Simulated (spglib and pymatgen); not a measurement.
Space group P-62m (No. 189); a = 7.752 Å, b = 7.752 Å, c = 4.772 Å, α = 90.00°, β = 90.00°, γ = 120.00°

```csv
atom,site,symmetry,x,y,z
Pr,3f,m2m,0.0000,0.5750,0.0000
Mg,3g,m2m,0.7566,0.7566,0.5000
Tl,2d,-6..,0.3333,0.6667,0.5000
Tl,1a,-62m,0.0000,0.0000,0.0000
```

Task: How many optical modes are there at Γ, of which symmetry, and which show in IR and Raman spectra?

Result: Point group -6m2, 9 atoms in the primitive cell, 27 modes. Γ = 2A1' + 2A2' + 7E' + A1'' + 4A2'' + 2E''. Acoustic: E' + A2''. IR active: 6E' + 3A2''. Raman active: 2A1' + 6E' + 2E''. Silent: 2A2' + A1''. (Labels as in phonopy's character tables, standard setting.)

Task: Which tensor components does the point group allow?

Result: Point group: -6m2
Centre of inversion: no
Chiral (Sohncke) group: no
Spontaneous polarisation: forbidden
Dielectric tensor: 2 independent; non-zero ε11, ε22, ε33
Piezoelectric tensor: 1 independent; non-zero d11, d12, d26
Elastic tensor: 5 independent; non-zero C11, C12, C13, C22, C23, C33, C44, C55, C66

(Cartesian frame: a along x, b in the xy plane; Voigt indices.)

Structure: Materials Project mp-1205937, relaxed with DFT. Analysis: spglib and pymatgen, 0.01 Å.
